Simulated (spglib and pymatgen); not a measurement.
Space group I4/mmm (No. 139); a = 4.189 Å, b = 4.189 Å, c = 9.854 Å, α = 90.00°, β = 90.00°, γ = 90.00°

```
atom  site  symmetry       x       y       z
----  ----  --------  ------  ------  ------
Ho      2a     4/mmm  0.0000  0.0000  0.0000
Si      4e       4mm  0.0000  0.0000  0.3826
Pt      4d      -4m2  0.0000  0.5000  0.2500
```

Decompose the zone-centre vibrations into irreducible representations and say which are IR or Raman active.

Point group 4/mmm, 5 atoms in the primitive cell, 15 modes. Γ = A1g + B1g + 2Eg + 3A2u + 3Eu. Acoustic: A2u + Eu. IR active: 2A2u + 2Eu. Raman active: A1g + B1g + 2Eg. Silent: none. (Labels as in phonopy's character tables, standard setting.)

State what symmetry allows for the dielectric, piezoelectric and elastic tensors.


| Property | Value |
|---|---|
| Point group | 4/mmm |
| Centre of inversion | yes |
| Chiral (Sohncke) group | no |
| Spontaneous polarisation | forbidden |
| Dielectric tensor | 2 independent; non-zero ε11, ε22, ε33 |
| Piezoelectric tensor | all zero |
| Elastic tensor | 6 independent; non-zero C11, C12, C13, C22, C23, C33, C44, C55, C66 |

(Cartesian frame: a along x, b in the xy plane; Voigt indices.)

The structure is the DFT-relaxed one (GGA, GGA+U or r2SCAN) of Materials Project entry mp-571665. Worked out with spglib and pymatgen to 0.01 Å.
